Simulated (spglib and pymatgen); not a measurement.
NbH in Cmme

Space group Cmme (No. 67); a = 3.6907 Å, b = 4.7864 Å, c = 4.8042 Å, α = β = γ = 90.00°

```csv
atom,site,symmetry,x,y,z
Nb,4g,mm2,0.0000,0.2500,0.2688
H,4a,222,0.2500,0.0000,0.0000
```

The cell is strained by -2 % along [111]; perpendicular directions and fractional coordinates are kept.

Which space group has the crystal after this change?

Triclinic, point group -1 (order 2, from 8), Pearson symbol aP4. (No energy is implied.) Sites in one of the equivalent settings:

Space group P-1 (No. 2); a = 2.985 Å, b = 3.020 Å, c = 4.767 Å, α = 89.72°, β = 88.87°, γ = 75.44°

```
atom  site  symmetry       x       y       z
----  ----  --------  ------  ------  ------
Nb      2i         1  0.2500  0.2500  0.7312
H       2i         1  0.2500  0.7500  0.0000
```

Coordinates from mp-1206371 of the Materials Project (computed, not measured). By spglib and pymatgen, symprec 0.01 Å.
